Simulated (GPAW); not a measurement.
## Mg/Ag(100): work function by functional and basis

Aim: the work function of both faces of Mg/Ag(100), and its spread over functionals and bases.

Method: GPAW, PAW setups; slab in vacuum, relaxation, in the first sound run; inputs show where later runs differ, in GPAW 26.7.0.

This is a report of a sequence of runs, with most program output left out.

**1. The starting structure**

The cell holds 5 atoms: 4 Ag and 1 Mg. Its edges and angles: a = 2.892 Å, b = 2.892 Å, c = 24.334 Å, α = 90.0°, β = 90.0°, γ = 90.0°. Vacuum lies along c.

**2. Relaxation**

Forces are removed first; all later runs use this geometry. The lowest 2 atoms are held at bulk positions and keep their forces.

Input file run.py:

```python
import json
import numpy as np
from ase import Atoms
from ase.constraints import FixAtoms
from ase.optimize import BFGS
from gpaw import GPAW, PW

slab = Atoms(
    ['Ag', 'Ag', 'Ag', 'Ag', 'Mg'],
    positions=[
        [1.44603, 1.44603, 8.00000],
        [0.00000, 0.00000, 10.04500],
        [1.44603, 1.44603, 12.09000],
        [0.00000, 0.00000, 14.13500],
        [1.44603, 1.44603, 16.33409]],
    cell=[[2.89207, 0.0, 0.0], [0.0, 2.89207, 0.0], [0.0, 0.0, 24.33409]],
    pbc=[True, True, False])

slab.calc = GPAW(mode=PW(400), xc='PBE', kpts={'size': (11, 11, 1), 'gamma': True},
                 occupations={'name': 'fermi-dirac', 'width': 0.1}, nbands='200%',
                 convergence={'density': 1e-05}, maxiter=200,
                 poissonsolver={'dipolelayer': 'xy'},
                 symmetry={'tolerance': 1e-3, 'extra_ids': [1, 1, 0, 0, 0]}, txt='slab.txt')
result = {}
slab.set_constraint(FixAtoms([0, 1]))
path = []
opt = BFGS(slab, maxstep=0.2)
opt.attach(lambda: path.append((slab.get_potential_energy(), slab.positions.tolist(), slab.get_forces().tolist())))
result['relaxed'] = bool(opt.run(fmax=0.03, steps=40))
result['path'] = path
energy = slab.get_potential_energy()
fermi = slab.calc.get_fermi_level()
v = slab.calc.get_electrostatic_potential().mean((0, 1)) - fermi
n = slab.calc.get_pseudo_density().mean((0, 1))
L = slab.cell[2, 2]
z = np.arange(len(v)) * L / len(v)
low, high = slab.positions[:, 2].min(), slab.positions[:, 2].max()
below, above = np.interp([low - 5.8, high + 5.8], z, v)
slopes = [np.interp(x, z, np.gradient(v, z)) for x in (low - 5.8, high + 5.8)]
eps = np.array([[slab.calc.get_eigenvalues(k, s) for k in range(len(slab.calc.get_ibz_k_points()))]
                for s in range(slab.calc.get_number_of_spins())]) - fermi
top, bottom = eps[eps < 0].max(), eps[eps > 0].min()
dipole = slab.get_dipole_moment()[2]
print(f'energy {energy:.4f} eV, Fermi level {fermi:.4f} eV, dipole {dipole:.5f} e A')
print(f'potential 5.8 A off the faces, from the Fermi level: lower {below:.4f} eV, upper {above:.4f} eV')
print(f'slope of the potential there: lower {slopes[0]:.5f}, upper {slopes[1]:.5f} eV/A')
print(f'nearest levels on the mesh: {top:.4f} and {bottom:.4f} eV')
print('magnetic moment', round(slab.get_magnetic_moment(), 3))
result.update(energy=energy, fermi=fermi, dipole=dipole, below=below, above=above, slopes=slopes, edges=[top, bottom],
              z=z.tolist(), v=v.tolist(), n=n.tolist(), positions=slab.positions.tolist(),
              forces=slab.get_forces(apply_constraint=False).tolist(), moments=slab.get_magnetic_moments().tolist())
json.dump(result, open('result.json', 'w'))
```

Started as:

```sh
$ OMP_NUM_THREADS=1 OPENBLAS_NUM_THREADS=1 python run.py
```

Elapsed: 29 min, on 1 thread of Arm Neoverse V1, shared host; peak memory 0.29 GiB.

Relaxation path:

| step | energy less that of the first step (eV) | largest force (eV/Å) |
| --- | --- | --- |
| 1 | 0.0000 | 0.4723 |
| 2 | -0.0038 | 0.4393 |
| 3 | -0.0293 | 0.2349 |
| 4 | -0.0300 | 0.2143 |
| 5 | -0.0347 | 0.0550 |
| 6 | -0.0351 | 0.0387 |
| 7 | -0.0352 | 0.0463 |
| 8 | -0.0353 | 0.0516 |
| 9 | -0.0355 | 0.0564 |
| 10 | -0.0360 | 0.0584 |
| 11 | -0.0366 | 0.0486 |
| 12 | -0.0367 | 0.0313 |
| 13 | -0.0368 | 0.0032 |

The atoms that moved most (Å):

```csv
atom,dx,dy,dz,length
Ag4,0.000,0.000,0.162,0.162
Ag3,0.000,0.000,0.072,0.072
Mg5,0.000,0.000,0.016,0.016
```

The relaxed structure:

```xyz
5
Lattice="2.8921 0.0000 0.0000 0.0000 2.8921 0.0000 0.0000 0.0000 24.3341" Properties=species:S:1:pos:R:3
Ag    1.4460    1.4460    8.0000
Ag    0.0000    0.0000   10.0450
Ag    1.4460    1.4460   12.1618
Ag    0.0000    0.0000   14.2973
Mg    1.4460    1.4460   16.3505
```

Numbers from this step:

```
dipole along the normal                    : 0.01976 e·Å
levels nearest the Fermi level on the mesh : -0.1085, 0.02851 eV from the Fermi level
upper work function                        : 3.852 eV
lower work function                        : 4.276 eV
```

The electrostatic potential energy of an electron (without an applied field's), less the Fermi level, planar mean oscillates, so the rows of the table below give means over windows of 2.13 Å about each position, cut where the curve ends. Its maxima inside the range that stand out by 2 % of the span (Å: eV): 9.0: -0.765, 11.2: -0.337, 13.2: -0.323, 15.3: -1.30. Its minima: 8.0: -17.3, 10.0: -17.6, 12.2: -17.5, 14.3: -17.8, 16.3: -10.8.

Electrostatic potential energy of an electron (without an applied field's), less the Fermi level, planar mean against z; means over each step:

| z (Å) | electrostatic potential energy of an electron (without an applied field's), less the Fermi level, planar mean (eV) |
| --- | --- |
| 1.06 | 4.26 |
| 3.19 | 4.27 |
| 5.32 | 4.16 |
| 7.46 | -6.09 |
| 9.58 | -8.13 |
| 11.71 | -7.80 |
| 13.84 | -7.97 |
| 15.97 | -5.49 |
| 18.11 | 2.24 |
| 20.23 | 3.83 |
| 22.36 | 3.85 |

The pseudo valence density, planar mean oscillates, so the rows of the table below give means over windows of 2.13 Å about each position, cut where the curve ends. Its maxima inside the range that stand out by 2 % of the span (Å: e/Å³): 7.9: 2.14, 10.1: 2.14, 12.2: 2.24, 14.4: 2.13, 16.4: 1.58. Its minima: 9.1: 0.280, 11.2: 0.242, 13.2: 0.234, 15.6: 0.166.

The pseudo valence density, planar mean by z; means over each step:

```
z (Å)  pseudo valence density, planar mean (e/Å³)
 3.19                                      2.1e-5
 5.32                                     0.00431
 7.46                                       0.851
 9.58                                       0.975
11.71                                       0.962
13.84                                       0.951
15.97                                       0.604
18.11                                      0.0302
20.23                                      5.0e-4
22.36                                      4.5e-6
```

The relaxation lowered the energy of the cell by 0.0368 eV (energies extrapolated to zero smearing; the optimiser's log prints free energies). The largest force left on a free atom is 0.0032 eV/Å.

**3. Plane waves, PBE**

With the geometry fixed, the planar mean of the potential gives the vacuum level on each side.

This step: GPAW, PAW setups; slab in vacuum (GPAW 26.7.0).

run.py, as its differences from that of step 2:

```diff
@@ -3,4 +3,2 @@
 from ase import Atoms
-from ase.constraints import FixAtoms
-from ase.optimize import BFGS
 from gpaw import GPAW, PW
@@ -12,5 +10,5 @@
         [0.00000, 0.00000, 10.04500],
-        [1.44603, 1.44603, 12.09000],
-        [0.00000, 0.00000, 14.13500],
-        [1.44603, 1.44603, 16.33409]],
+        [1.44603, 1.44603, 12.16175],
+        [-0.00000, -0.00000, 14.29734],
+        [1.44603, 1.44603, 16.35045]],
     cell=[[2.89207, 0.0, 0.0], [0.0, 2.89207, 0.0], [0.0, 0.0, 24.33409]],
@@ -22,10 +20,4 @@
                  poissonsolver={'dipolelayer': 'xy'},
-                 symmetry={'tolerance': 1e-3, 'extra_ids': [1, 1, 0, 0, 0]}, txt='slab.txt')
+                 symmetry={'tolerance': 1e-3}, txt='slab.txt')
 result = {}
-slab.set_constraint(FixAtoms([0, 1]))
-path = []
-opt = BFGS(slab, maxstep=0.2)
-opt.attach(lambda: path.append((slab.get_potential_energy(), slab.positions.tolist(), slab.get_forces().tolist())))
-result['relaxed'] = bool(opt.run(fmax=0.03, steps=40))
-result['path'] = path
 energy = slab.get_potential_energy()
```

It took 2.5 min on 1 thread; peak memory 0.28 GiB.

This step gave:

- dipole along the normal: 0.01970 e·Å
- levels nearest the Fermi level on the mesh: -0.1086, 0.02851 eV from the Fermi level

The electrostatic potential energy of an electron (without an applied field's), less the Fermi level, planar mean oscillates, so the rows of the table below give means over windows of 2.13 Å about each position, cut where the curve ends. Its maxima inside the range that stand out by 2 % of the span (Å: eV): 9.0: -0.765, 11.2: -0.337, 13.2: -0.323, 15.3: -1.30. Its minima: 8.0: -17.3, 10.0: -17.6, 12.2: -17.5, 14.3: -17.8, 16.3: -10.8.

The electrostatic potential energy of an electron (without an applied field's), less the Fermi level, planar mean by z; means over each step:

z (Å), electrostatic potential energy of an electron (without an applied field's), less the Fermi level, planar mean (eV) and a bar from the least value:
```
     1.06        4.3 ##############################
     3.19        4.3 ##############################
     5.32        4.2 ##############################
     7.46       -6.1 #####
     9.58       -8.1 
    11.71       -7.8 #
    13.84       -8.0 
    15.97       -5.5 ######
    18.11        2.2 #########################
    20.23        3.8 #############################
    22.36        3.9 #############################
```

The pseudo valence density, planar mean oscillates, so the rows of the table below give means over windows of 2.13 Å about each position, cut where the curve ends. Its maxima inside the range that stand out by 2 % of the span (Å: e/Å³): 7.9: 2.14, 10.1: 2.14, 12.2: 2.24, 14.4: 2.13, 16.4: 1.58. Its minima: 9.1: 0.280, 11.2: 0.242, 13.2: 0.234, 15.6: 0.166.

Table of pseudo valence density, planar mean by z; means over each step:

| z (Å) | pseudo valence density, planar mean (e/Å³) |
| --- | --- |
| 3.19 | 2.1e-5 |
| 5.32 | 0.00431 |
| 7.46 | 0.851 |
| 9.58 | 0.975 |
| 11.71 | 0.962 |
| 13.84 | 0.951 |
| 15.97 | 0.604 |
| 18.11 | 0.0302 |
| 20.23 | 5.0e-4 |
| 22.36 | 4.5e-6 |

Force by atom:

```csv
atom,x (eV/Å),y (eV/Å),z (eV/Å),size
Ag1,0.0000,0.0000,-0.0921,0.0921
Ag2,0.0000,0.0000,0.0928,0.0928
Ag3,0.0000,0.0000,0.0007,0.0007
Ag4,0.0000,0.0000,-0.0032,0.0032
Mg5,0.0000,0.0000,0.0014,0.0014
```

The potential is flat to 3.1e-4 eV/Å where it is read, so the vacuum is wide enough.

**4. Self-consistent run: xc = "LDA"**

The same geometry under LDA, to see how far the functional moves the levels against the vacuum.

run.py, as its differences from that of step 3:

```diff
@@ -16,3 +16,3 @@
 
-slab.calc = GPAW(mode=PW(400), xc='PBE', kpts={'size': (11, 11, 1), 'gamma': True},
+slab.calc = GPAW(mode=PW(400), xc='LDA', kpts={'size': (11, 11, 1), 'gamma': True},
                  occupations={'name': 'fermi-dirac', 'width': 0.1}, nbands='200%',
```

Elapsed: 2.5 min, on 1 thread; peak memory 0.28 GiB.

Numbers from this step:

```yaml
dipole_along_the_normal: 0.03280 e·Å
levels_nearest_the_fermi_level_on_the_mesh: -0.1105, 0.02198 eV from the Fermi level
upper_work_function: 3.989 eV
lower_work_function: 4.696 eV
```

The electrostatic potential energy of an electron (without an applied field's), less the Fermi level, planar mean oscillates, so the rows of the table below give means over windows of 2.13 Å about each position, cut where the curve ends. Its maxima inside the range that stand out by 2 % of the span (Å: eV): 9.0: -0.261, 11.2: 0.157, 13.2: 0.158, 15.3: -0.934. Its minima: 8.0: -17.0, 10.0: -17.2, 12.2: -17.2, 14.3: -17.5, 16.3: -10.6.

Table of electrostatic potential energy of an electron (without an applied field's), less the Fermi level, planar mean by z; means over each step:

z (Å), electrostatic potential energy of an electron (without an applied field's), less the Fermi level, planar mean (eV) and a bar from the least value:
```
     1.06        4.7 ##############################
     3.19        4.7 ##############################
     5.32        4.6 ##############################
     7.46       -5.7 #####
     9.58       -7.7 
    11.71       -7.4 #
    13.84       -7.6 
    15.97       -5.2 ######
    18.11        2.4 ########################
    20.23        4.0 ############################
    22.36        4.0 ############################
```

The pseudo valence density, planar mean oscillates, so the rows of the table below give means over windows of 2.13 Å about each position, cut where the curve ends. Its maxima inside the range that stand out by 2 % of the span (Å: e/Å³): 7.9: 2.14, 10.1: 2.13, 12.2: 2.23, 14.4: 2.12, 16.4: 1.58. Its minima: 9.1: 0.282, 11.2: 0.244, 13.2: 0.237, 15.6: 0.167.

The pseudo valence density, planar mean by z; means over each step:

z (Å), pseudo valence density, planar mean (e/Å³) and a bar:
```
     3.19       0.00 
     5.32       0.00 
     7.46       0.85 ##########################
     9.58       0.97 ##############################
    11.71       0.96 ##############################
    13.84       0.95 #############################
    15.97       0.60 ###################
    18.11       0.03 #
    20.23       0.00 
    22.36       0.00
```

Force by atom:

```
atom  x (eV/Å)  y (eV/Å)  z (eV/Å)   size
 Ag1     0.000     0.000     0.531  0.531
 Ag2     0.000     0.000     0.047  0.047
 Ag3     0.000     0.000    -0.019  0.019
 Ag4     0.000     0.000    -0.185  0.185
 Mg5     0.000     0.000    -0.374  0.374
```

The upper face's work function is 3.989 eV, against 3.852 eV in the first plane-wave PBE run at this geometry.

**5. OptPBE vdW: xc = "optPBE-vdW"**

The same geometry under optPBE-vdW, to see how far the functional moves the levels against the vacuum (the van der Waals functionals take revPBE setups).

run.py, as its differences from that of step 4:

```diff
@@ -16,3 +16,3 @@
 
-slab.calc = GPAW(mode=PW(400), xc='LDA', kpts={'size': (11, 11, 1), 'gamma': True},
+slab.calc = GPAW(mode=PW(400), xc='optPBE-vdW', kpts={'size': (11, 11, 1), 'gamma': True},
                  occupations={'name': 'fermi-dirac', 'width': 0.1}, nbands='200%',
```

It took 2.9 min on 1 thread; peak memory 0.41 GiB.

Numbers from this step:

- dipole along the normal: 0.02344 e·Å
- levels nearest the Fermi level on the mesh: -0.1018, 0.04227 eV from the Fermi level
- upper work function: 3.955 eV
- lower work function: 4.460 eV

The electrostatic potential energy of an electron (without an applied field's), less the Fermi level, planar mean oscillates, so the rows of the table below give means over windows of 2.13 Å about each position, cut where the curve ends. Its maxima inside the range that stand out by 2 % of the span (Å: eV): 9.0: -0.893, 11.2: -0.461, 13.2: -0.445, 15.3: -1.40. Its minima: 8.0: -17.3, 10.0: -17.6, 12.2: -17.5, 14.3: -17.8, 16.3: -10.8.

Electrostatic potential energy of an electron (without an applied field's), less the Fermi level, planar mean against z; means over each step:

z (Å), electrostatic potential energy of an electron (without an applied field's), less the Fermi level, planar mean (eV) and a bar from the least value:
```
     1.06        4.4 ##############################
     3.19        4.5 ##############################
     5.32        4.3 ##############################
     7.46       -6.1 #####
     9.58       -8.2 
    11.71       -7.9 #
    13.84       -8.0 
    15.97       -5.5 ######
    18.11        2.3 #########################
    20.23        3.9 #############################
    22.36        4.0 #############################
```

The upper face's work function is 3.955 eV, against 3.852 eV in the first plane-wave PBE run at this geometry.

**6. Self-consistent run: xc = "RPBE"**

The same geometry under RPBE, to see how far the functional moves the levels against the vacuum.

run.py, as its differences from that of step 5:

```diff
@@ -16,3 +16,3 @@
 
-slab.calc = GPAW(mode=PW(400), xc='optPBE-vdW', kpts={'size': (11, 11, 1), 'gamma': True},
+slab.calc = GPAW(mode=PW(400), xc='RPBE', kpts={'size': (11, 11, 1), 'gamma': True},
                  occupations={'name': 'fermi-dirac', 'width': 0.1}, nbands='200%',
```

It took 2.7 min on 1 thread; peak memory 0.28 GiB.

This step gave:

- dipole along the normal: 0.01357 e·Å
- levels nearest the Fermi level on the mesh: -0.1043, 0.03415 eV from the Fermi level
- upper work function: 3.783 eV
- lower work function: 4.075 eV

The electrostatic potential energy of an electron (without an applied field's), less the Fermi level, planar mean oscillates, so the rows of the table below give means over windows of 2.13 Å about each position, cut where the curve ends. Its maxima inside the range that stand out by 2 % of the span (Å: eV): 9.0: -0.944, 11.2: -0.512, 13.2: -0.494, 15.3: -1.45. Its minima: 8.0: -17.5, 10.0: -17.7, 12.2: -17.6, 14.3: -17.9, 16.3: -10.9.

Table of electrostatic potential energy of an electron (without an applied field's), less the Fermi level, planar mean by z; means over each step:

```
z (Å)  electrostatic potential energy of an electron (without an applied field's), less the Fermi level, planar mean (eV)
 1.06                                                                                                                4.06
 3.19                                                                                                                4.07
 5.32                                                                                                                3.95
 7.46                                                                                                               -6.26
 9.58                                                                                                               -8.28
11.71                                                                                                               -7.95
13.84                                                                                                               -8.11
15.97                                                                                                               -5.62
18.11                                                                                                                2.16
20.23                                                                                                                3.76
22.36                                                                                                                3.78
```

The upper face's work function is 3.783 eV, against 3.852 eV in the first plane-wave PBE run at this geometry.

**7. Self-consistent run: xc = "vdW-DF2"**

The same geometry under vdW-DF2, to see how far the functional moves the levels against the vacuum (the van der Waals functionals take revPBE setups).

run.py, as its differences from that of step 6:

```diff
@@ -16,3 +16,3 @@
 
-slab.calc = GPAW(mode=PW(400), xc='RPBE', kpts={'size': (11, 11, 1), 'gamma': True},
+slab.calc = GPAW(mode=PW(400), xc='vdW-DF2', kpts={'size': (11, 11, 1), 'gamma': True},
                  occupations={'name': 'fermi-dirac', 'width': 0.1}, nbands='200%',
```

Run time: 3 min. Hardware: 1 thread; peak memory 0.41 GiB.

This step gave:

```yaml
dipole_along_the_normal: 0.03299 e·Å
levels_nearest_the_fermi_level_on_the_mesh: -0.09907, 0.04823 eV from the Fermi level
upper_work_function: 3.972 eV
lower_work_function: 4.683 eV
```

The electrostatic potential energy of an electron (without an applied field's), less the Fermi level, planar mean by z:

| z (Å) | electrostatic potential energy of an electron (without an applied field's), less the Fermi level, planar mean (eV) |
| --- | --- |
| 0.0 | 4.33 |
| 0.5 | 4.68 |
| 1.0 | 4.68 |
| 1.5 | 4.68 |
| 2.0 | 4.68 |
| 2.5 | 4.68 |
| 3.0 | 4.68 |
| 3.5 | 4.68 |
| 4.0 | 4.68 |
| 4.5 | 4.67 |
| 5.0 | 4.65 |
| 5.5 | 4.59 |
| 6.0 | 4.38 |
| 6.5 | 3.70 |
| 7.0 | 1.35 |
| 7.5 | -7.23 |
| 8.0 | -17.4 |
| 8.5 | -7.69 |
| 9.0 | -1.15 |
| 9.5 | -6.84 |
| 10.0 | -17.5 |
| 10.5 | -8.99 |
| 11.0 | -0.918 |
| 11.5 | -4.21 |
| 12.0 | -16.1 |
| 12.5 | -12.1 |
| 13.0 | -1.73 |
| 13.5 | -2.24 |
| 14.0 | -13.4 |
| 14.5 | -15.7 |
| 15.0 | -4.05 |
| 15.5 | -1.85 |
| 16.0 | -7.28 |
| 16.5 | -9.94 |
| 17.0 | -3.05 |
| 17.5 | 1.06 |
| 18.0 | 2.83 |
| 18.5 | 3.54 |
| 19.0 | 3.81 |
| 19.5 | 3.91 |
| 20.0 | 3.95 |
| 20.5 | 3.96 |
| 21.0 | 3.97 |
| 21.5 | 3.97 |
| 22.0 | 3.97 |
| 22.5 | 3.97 |
| 23.0 | 3.97 |
| 23.5 | 3.97 |
| 24.0 | 4.02 |

The upper face's work function is 3.972 eV, against 3.852 eV in the first plane-wave PBE run at this geometry.

(Continued in part 2 of 2.)

[Logs are printed without paths, hosts, clocks, repeated set-up lines and the standing remarks that a program may print on its own settings, such as how far it seeks lower states.]

[Hosts, paths, dates, database ids (printed as entryN), source tags and the programs' standing remarks are cut or masked in the printed files.]
